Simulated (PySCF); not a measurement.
Gas-phase reaction: 2 Cu + 2 HBr = 2 CuBr + H2

Computed with PySCF and rigid-rotor harmonic-oscillator thermochemistry at 1 bar. † marks an energy on the PBE0/def2-TZVP geometry and frequencies. Open shells (unrestricted): Cu (multiplicity 2); the rest are closed-shell singlets. Br, Cu: all electrons, no relativistic terms.

LDA/def2-TZVP† gives ΔH°(298 K) = -354 kJ.

Question: What do r2SCAN/def2-TZVP†, HF/def2-TZVP†, PBE0/def2-SVP† give?

Answer: r2SCAN/def2-TZVP†: -342 kJ; HF/def2-TZVP†: -263 kJ; PBE0/def2-SVP†: -355 kJ. For scale, ΔH°(298 K) is -354 kJ at this level, -353 kJ at ωB97M-V/def2-TZVP†, and runs from -808 to -263 kJ over the 20 levels computed.
